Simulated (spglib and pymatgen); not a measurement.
A powder of DyY3 is hexagonal.

Simulated powder pattern, Ag Kα, λ = 0.560885 Å (kinematic, ideal powder, no thermal factors, no anomalous dispersion; the 18 strongest lines at most, above 1 %, up to 2θ = 30°):

| 2θ (°) | I/Imax (%) |
|---|---|
| 7.51 | 7.1 |
| 10.23 | 23 |
| 11.01 | 25 |
| 11.62 | 100 |
| 15.05 | 17 |
| 17.76 | 22 |
| 19.50 | 25 |
| 20.53 | 3.5 |
| 20.94 | 27 |
| 21.27 | 19 |
| 22.13 | 3.8 |
| 23.36 | 4.8 |
| 24.44 | 4.2 |
| 26.49 | 9.8 |
| 27.84 | 17 |
| 28.52 | 10 |
| 29.49 | 4.6 |
| 29.66 | 6.8 |

What lattice and cell parameters give these lines?

Centring P, a = 7.268 Å, b = 7.268 Å, c = 5.844 Å, α = 90.00°, β = 90.00°, γ = 120.00°. Lines: 7.51° (1 0 -1 1), 10.23° (2 0 -2 0), 11.01° (0002), 11.62° (2 0 -2 1), 15.05° (2 0 -2 2), 17.76° (2 2 -4 0), 19.50° (2 0 -2 3), 20.53° (4 0 -4 0), 20.94° (2 2 -4 2), 21.27° (4 0 -4 1), 22.13° (0004), 23.36° (4 0 -4 2), 24.44° (2 0 -2 4), 26.49° (4 0 -4 3), 27.84° (4 2 -6 1), 28.52° (2 2 -4 4), 29.49° (4 2 -6 2), 29.66° (2 0 -2 5). The structure behind the pattern has space group P6₃/mmc (No. 194); the lines alone need not fix it.

Coordinates from mp-1184149 of the Materials Project (computed, not measured). By spglib and pymatgen, symprec 0.01 Å.
